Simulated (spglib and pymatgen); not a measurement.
**Ce(Sb3Os)4: a form to analyse**

Ce(Sb$_{3}$Os)$_{4}$: cubic, a = 9.3597 Å, b = 9.3597 Å, c = 9.3597 Å, α = 90.00°, β = 90.00°, γ = 90.00°.

**Question.** Compute d for (-1 2 -1) and (011) and their interplanar angle.

**Answer.** d(-1 2 -1) = 3.821 Å, d(011) = 6.618 Å, angle between normals 73.2°; both lie in the zone [3 1 -1].

**Question.** Compute d for (021) and (231) and their interplanar angle.

**Answer.** d(021) = 4.186 Å, d(231) = 2.501 Å, angle between normals 33.2°; both lie in the zone [-1 2 -4].

**Question.** Compute d for (230) and (1 3 -1) and their interplanar angle.

**Answer.** d(230) = 2.596 Å, d(1 3 -1) = 2.822 Å, angle between normals 23.1°; both lie in the zone [-3 2 3].

The structure is the DFT-relaxed one (GGA, GGA+U or r2SCAN) of Materials Project entry mp-1105726. Worked out with spglib and pymatgen to 0.01 Å.
